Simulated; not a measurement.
Input (RI-MP2/cc-pV(Q+d)Z):
A basis named .json is the Basis Set Exchange file of that set.

Input for the program:
```yaml
crystal:
  periodic: [false, false, false]
  atoms:
    - {symbol: Al, position_ang: [-0.00000000, -0.00000000, -0.65793774]}
    - {symbol: F, position_ang: [0.00000000, 0.00000000, 0.95035451]}
basis:
  gaussian:
    orbitals: cc-pV_Q+d_Z.json
    fitting: {mean_field: def2-universal-jkfit, correlation: cc-pVQZ-RIFIT.json}
total_charge: 1
magnetization: {spin_polarized: true, initial_magnetization: 1}
correlation: {method: mp2, electrons: outside_noble_gas}
```

End of the output:

```
integrals: 0.03 GiB planned
205 factors; integrals over basis functions are off by at most 1.4e0 eV
290 factors; integrals over basis functions are off by at most 7.1e-1 eV
mean field: 0.18 GiB planned
mean field evaluation 1: about -9273.9663 eV, gradient 5.7e1 eV
mean field evaluation 2: about -9277.0569 eV, gradient 4.9e1 eV
mean field evaluation 4: about -9283.7345 eV, gradient 1.0e0 eV
mean field evaluation 8: about -9283.7593 eV, gradient 1.0e-6 eV
mean field evaluation 16: about -9274.7959 eV, gradient 1.4e0 eV
mean field -9283.75930308 eV, -341.1718616300 hartree, gradient 1.0e-6 eV, S^2 0.751277; 0 other end points of the search recorded, 0 dependent functions left out
6 core orbitals not correlated
reference -9283.75930308 eV, -341.1718616300 hartree; 5, 4 occupied and 108, 109 virtual orbitals, 290 factors
second order -8.39226584 eV of doubles, -0.00000000 eV of singles
Total energy: -9292.15156891 eV, -341.4802717109 hartree
```
